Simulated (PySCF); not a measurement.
Gas-phase reaction: ZnBr₂ + 2 H = Zn + 2 HBr

Computed with PySCF and rigid-rotor harmonic-oscillator thermochemistry at 1 bar. † marks an energy on the PBE0/def2-TZVP geometry and frequencies; other levels use their own. MP2 and CCSD(T) freeze the core. 6-31G* has spherical d functions here. Open shells (unrestricted): H (multiplicity 2); the rest are closed-shell singlets. B3LYP is the form with VWN-RPA correlation. Br, Zn: all electrons, no relativistic terms. MP2 isn't extrapolated to the basis-set limit; its ΔH°(298 K) is -111.8 kJ in def2-SVP and -157.4 kJ in def2-TZVPP. CCSD(T) isn't extrapolated to the basis-set limit; its ΔH°(298 K) is -171.7 kJ in def2-SVP and -200.8 kJ in def2-TZVPP. The harmonic model lacks anharmonicity and excited electronic states, which grow with temperature; levels with a mode under 35 cm⁻¹ are left out. Soft modes under 120 cm⁻¹ make the harmonic entropy rough for ZnBr₂.

```json
[
 {"level": "B3LYP/6-31G*", "ΔE electronic, kJ": "-152", "ΔH°(298 K), kJ": "-129", "ΔS°(298 K), J/K": "25", "ΔG°(1000 K), kJ": "-143"},
 {"level": "B3LYP/def2-TZVP†", "ΔE electronic, kJ": "-245", "ΔH°(298 K), kJ": "-221", "ΔS°(298 K), J/K": "29", "ΔG°(1000 K), kJ": "-238"},
 {"level": "BLYP/def2-TZVP†", "ΔE electronic, kJ": "-262", "ΔH°(298 K), kJ": "-238", "ΔS°(298 K), J/K": "29", "ΔG°(1000 K), kJ": "-255"},
 {"level": "CCSD(T)/def2-SVP†", "ΔE electronic, kJ": "-195", "ΔH°(298 K), kJ": "-172", "ΔS°(298 K), J/K": "29", "ΔG°(1000 K), kJ": "-189"},
 {"level": "HF/6-31G*", "ΔE electronic, kJ": "-39", "ΔH°(298 K), kJ": "-14", "ΔS°(298 K), J/K": "25", "ΔG°(1000 K), kJ": "-28"},
 {"level": "MP2/def2-SVP†", "ΔE electronic, kJ": "-135", "ΔH°(298 K), kJ": "-112", "ΔS°(298 K), J/K": "29", "ΔG°(1000 K), kJ": "-129"},
 {"level": "PBE/def2-TZVP†", "ΔE electronic, kJ": "-213", "ΔH°(298 K), kJ": "-190", "ΔS°(298 K), J/K": "29", "ΔG°(1000 K), kJ": "-207"},
 {"level": "PBE0/def2-QZVP†", "ΔE electronic, kJ": "-186", "ΔH°(298 K), kJ": "-163", "ΔS°(298 K), J/K": "29", "ΔG°(1000 K), kJ": "-180"},
 {"level": "PBE0/def2-SVP†", "ΔE electronic, kJ": "-175", "ΔH°(298 K), kJ": "-152", "ΔS°(298 K), J/K": "29", "ΔG°(1000 K), kJ": "-169"},
 {"level": "PBE0/def2-TZVP", "ΔE electronic, kJ": "-192", "ΔH°(298 K), kJ": "-168", "ΔS°(298 K), J/K": "29", "ΔG°(1000 K), kJ": "-185"},
 {"level": "ωB97M-V/def2-TZVP†", "ΔE electronic, kJ": "-206", "ΔH°(298 K), kJ": "-183", "ΔS°(298 K), J/K": "29", "ΔG°(1000 K), kJ": "-200"}
]
```
ΔH° is lowest at BLYP/def2-TZVP† and highest at HF/6-31G*. No reference value is set beside these.
